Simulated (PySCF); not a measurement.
Gas-phase reaction: 3 C₂H₄ + 6 SiH₃ = 2 (CH₃)₃SiH + i-Si₄H₁₀

Method: PySCF energies plus ideal-gas RRHO corrections (1 bar). † marks an energy on the PBE0/def2-TZVP geometry and frequencies; other levels use their own. MP2 freezes the core. 6-31G* has spherical d functions here. Open shells (unrestricted): SiH₃ (multiplicity 2); the rest are closed-shell singlets. MP2 isn't extrapolated to the basis-set limit; its ΔH°(298 K) is -1417.2 kJ in def2-SVP and -1505.5 kJ in def2-TZVPP. The harmonic model lacks anharmonicity and excited electronic states, which grow with temperature; levels with a mode under 35 cm⁻¹ are left out. Internal rotation in (CH₃)₃SiH, i-Si₄H₁₀ is treated as a harmonic vibration of one conformer, which makes the entropy rough.

ΔH° and ΔS° at 298 K: HF/6-31G* -1144 kJ, -894 J/K; M06-2X/def2-TZVP† -1457 kJ, -887 J/K; MP2/def2-TZVPP† -1506 kJ, -887 J/K; PBE/def2-SVP -1444 kJ, -887 J/K; PBE/def2-TZVP† -1439 kJ, -887 J/K; PBE0/def2-SVP† -1484 kJ, -887 J/K.

Task: With the heat capacities included, give log10 K (1 bar) at 500, 800, 1200, 1800, 2500 K from HF/6-31G*, M06-2X/def2-TZVP†, MP2/def2-TZVPP†, PBE/def2-SVP, PBE/def2-TZVP†, PBE0/def2-SVP†.

Result: 
```json
[
 {"T (K)": "500", "HF/6-31G*": "73.0", "M06-2X/def2-TZVP†": "106.1", "MP2/def2-TZVPP†": "111.2", "PBE/def2-SVP": "104.7", "PBE/def2-TZVP†": "104.2", "PBE0/def2-SVP†": "108.9"},
 {"T (K)": "800", "HF/6-31G*": "28.8", "M06-2X/def2-TZVP†": "49.7", "MP2/def2-TZVPP†": "52.9", "PBE/def2-SVP": "48.9", "PBE/def2-TZVP†": "48.5", "PBE0/def2-SVP†": "51.5"},
 {"T (K)": "1200", "HF/6-31G*": "4.8", "M06-2X/def2-TZVP†": "19.0", "MP2/def2-TZVPP†": "21.1", "PBE/def2-SVP": "18.4", "PBE/def2-TZVP†": "18.2", "PBE0/def2-SVP†": "20.1"},
 {"T (K)": "1800", "HF/6-31G*": "-10.6", "M06-2X/def2-TZVP†": "-1.0", "MP2/def2-TZVPP†": "0.4", "PBE/def2-SVP": "-1.3", "PBE/def2-TZVP†": "-1.5", "PBE0/def2-SVP†": "-0.2"},
 {"T (K)": "2500", "HF/6-31G*": "-18.8", "M06-2X/def2-TZVP†": "-11.6", "MP2/def2-TZVPP†": "-10.6", "PBE/def2-SVP": "-11.9", "PBE/def2-TZVP†": "-12.0", "PBE0/def2-SVP†": "-11.1"}
]
```
